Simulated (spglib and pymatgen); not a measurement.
Simulated powder pattern, Cu Kα, λ = 1.54184 Å (kinematic, ideal powder, no thermal factors, no anomalous dispersion; the 14 strongest lines at most, above 1 %, up to 2θ = 90°):

```
2θ (°)  I/Imax (%)
------  ----------
15.58           49
21.96           28
22.25           23
26.80           28
27.27           77
31.46          100
35.47           30
38.87           17
44.78           35
45.39           34
52.96           24
53.50           53
53.77           25
56.27           17
```

Task: To which candidate does the pattern belong?
A) TaS2, R3m, hexagonal axes (No. 160), a = b = 3.3376 Å, c = 18.9852 Å, α = β = 90.00°, γ = 120.00°
B) TiS2, C2/m (No. 12), a = 5.9357 Å, b = 3.4270 Å, c = 11.2459 Å, α = γ = 90.00°, β = 95.54°
C) ZnS, F-43m (No. 216), a = b = c = 5.3874 Å, α = β = γ = 90.00°
D) Ir3S8, R-3, hexagonal axes (No. 148), a = b = 7.9924 Å, c = 9.9792 Å, α = β = 90.00°, γ = 120.00°

Result: D, Ir3S8, R-3, hexagonal axes (No. 148), a = b = 7.9924 Å, c = 9.9792 Å, α = β = 90.00°, γ = 120.00°

Other candidates: TiS2, DFT-relaxed, Materials Project mp-1062030; ZnS, DFT-relaxed, Materials Project mp-10695; TaS2, DFT-relaxed, Materials Project mp-10014.

Structure: Materials Project mp-1101826, relaxed with DFT. By spglib and pymatgen, symprec 0.01 Å.
